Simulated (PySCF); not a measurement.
Gas-phase reaction: ZnH2 + 2 HI = ZnI2 + 4 H

Energies from PySCF, thermal terms from the rigid-rotor harmonic-oscillator model, ideal gas at 1 bar. † marks an energy on the PBE0/def2-TZVP geometry and frequencies. CCSD(T) freezes the core. Open shells (unrestricted): H (multiplicity 2); the rest are closed-shell singlets. B3LYP is the form with VWN-RPA correlation. I: scalar-relativistic def2 core potential, no spin-orbit coupling. Zn: all electrons, no relativistic terms. ZnH2: computed as isolated molecules; such fragments, hydroxides, amides, oligomers or adducts are transient or little studied in the gas. CCSD(T) isn't extrapolated to the basis-set limit; its ΔH°(298 K) is 570.5 kJ in def2-SVP and 734.4 kJ in def2-TZVPP. The harmonic model lacks anharmonicity and excited electronic states, which grow with temperature; levels with a mode under 35 cm⁻¹ are left out. Soft modes under 120 cm⁻¹ make the harmonic entropy rough for ZnI2.

ΔH° and ΔS° at 298 K: B3LYP/def2-TZVP† 615 kJ, 161 J/K; CCSD(T)/def2-SVP† 570 kJ, 161 J/K; CCSD(T)/def2-TZVPP† 734 kJ, 161 J/K.

Question: With the heat capacities included, give log10 K (1 bar) at 500, 600, 1600, 1800, 2000 K from B3LYP/def2-TZVP†, CCSD(T)/def2-SVP†, CCSD(T)/def2-TZVPP†.

Answer: 
```json
[
 {"T (K)": "500", "B3LYP/def2-TZVP†": "-55.5", "CCSD(T)/def2-SVP†": "-50.9", "CCSD(T)/def2-TZVPP†": "-68.0"},
 {"T (K)": "600", "B3LYP/def2-TZVP†": "-44.6", "CCSD(T)/def2-SVP†": "-40.8", "CCSD(T)/def2-TZVPP†": "-55.1"},
 {"T (K)": "1600", "B3LYP/def2-TZVP†": "-9.9", "CCSD(T)/def2-SVP†": "-8.5", "CCSD(T)/def2-TZVPP†": "-13.8"},
 {"T (K)": "1800", "B3LYP/def2-TZVP†": "-7.5", "CCSD(T)/def2-SVP†": "-6.3", "CCSD(T)/def2-TZVPP†": "-11.0"},
 {"T (K)": "2000", "B3LYP/def2-TZVP†": "-5.6", "CCSD(T)/def2-SVP†": "-4.5", "CCSD(T)/def2-TZVPP†": "-8.8"}
]
```
